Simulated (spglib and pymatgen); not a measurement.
```yaml
crystal:
  lattice:
    - [5.92973, 0.00000, 0.00000]
    - [0.00000, 11.47140, 0.00000]
    - [0.00000, 0.00000, 3.54784]
  atoms:
    - { symbol: Er, position: [0.62832, 0.34989, 0.00000] }
    - { symbol: Er, position: [0.37168, 0.65011, 0.00000] }
    - { symbol: Er, position: [0.12832, 0.15011, 0.00000] }
    - { symbol: Er, position: [0.87168, 0.84989, 0.00000] }
    - { symbol: B, position: [0.79002, 0.18596, 0.50000] }
    - { symbol: B, position: [0.20998, 0.81404, 0.50000] }
    - { symbol: B, position: [0.29002, 0.31404, 0.50000] }
    - { symbol: B, position: [0.70998, 0.68596, 0.50000] }
    - { symbol: B, position: [0.86413, 0.02985, 0.50000] }
    - { symbol: B, position: [0.13587, 0.97015, 0.50000] }
    - { symbol: B, position: [0.36413, 0.47015, 0.50000] }
    - { symbol: B, position: [0.63587, 0.52985, 0.50000] }
    - { symbol: B, position: [0.88708, 0.45296, 0.50000] }
    - { symbol: B, position: [0.11292, 0.54704, 0.50000] }
    - { symbol: B, position: [0.38708, 0.04704, 0.50000] }
    - { symbol: B, position: [0.61292, 0.95296, 0.50000] }
    - { symbol: B, position: [0.97503, 0.30827, 0.50000] }
    - { symbol: B, position: [0.02497, 0.69173, 0.50000] }
    - { symbol: B, position: [0.47503, 0.19173, 0.50000] }
    - { symbol: B, position: [0.52497, 0.80827, 0.50000] }
    - { symbol: Os, position: [0.64166, 0.09391, 0.00000] }
    - { symbol: Os, position: [0.35834, 0.90609, 0.00000] }
    - { symbol: Os, position: [0.14166, 0.40609, 0.00000] }
    - { symbol: Os, position: [0.85834, 0.59391, 0.00000] }
```

### Question
Compute the reciprocal basis b1, b2, b3 (a_i·b_j = 2π δ_ij).

### Answer
rows in 1/Å:
```
1.0596  0.0000  0.0000
0.0000  0.5477  0.0000
0.0000  0.0000  1.7710
```

Zone volume 1.028 Å⁻³.

### Question
Reduce the Γ-centred 4×2×6 Monkhorst–Pack mesh by symmetry and time reversal: how many points are left?

### Answer
24 of 48.

Structure: Materials Project mp-1191929, relaxed with DFT. (spglib and pymatgen; tolerance 0.01 Å.)
